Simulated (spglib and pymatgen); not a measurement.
```cif
data_InTm
_chemical_formula_sum 'Tm1 In1'
_space_group_name_H-M_alt 'Pm-3m'
_space_group_IT_number 221
_space_group_name_Hall '-P 4 2 3'
_cell_length_a 3.69667
_cell_length_b 3.69667
_cell_length_c 3.69667
_cell_angle_alpha 90.000
_cell_angle_beta 90.000
_cell_angle_gamma 90.000
loop_
_atom_site_label
_atom_site_type_symbol
_atom_site_symmetry_multiplicity
_atom_site_Wyckoff_symbol
_atom_site_fract_x
_atom_site_fract_y
_atom_site_fract_z
_atom_site_occupancy
Tm1 Tm 1 b 0.50000 0.50000 0.50000 1
In1 In 1 a 0.00000 0.00000 0.00000 1
```

### Question
Compute the powder pattern for Cu Kα radiation (λ = 1.54184 Å).

### Answer
Simulated powder pattern, Cu Kα, λ = 1.54184 Å (kinematic, ideal powder, no thermal factors, no anomalous dispersion; the 30 strongest lines at most, above 1 %, up to 2θ = 90°):

```
2θ (°)  d (Å)  I/Imax (%)          hkl
------  -----  ----------  -----------
24.07   3.697         4.0        (100)
34.31   2.614         100        (110)
42.35   2.134         1.4        (111)
49.30   1.848          18        (200)
55.59   1.653         2.1        (210)
61.44   1.509          37        (211)
72.29   1.307          11        (220)
77.46   1.232         1.1  (221)+(300)
82.52   1.169          16        (310)
```

Coordinates from mp-20848 of the Materials Project (computed, not measured). Worked out with spglib and pymatgen to 0.01 Å.
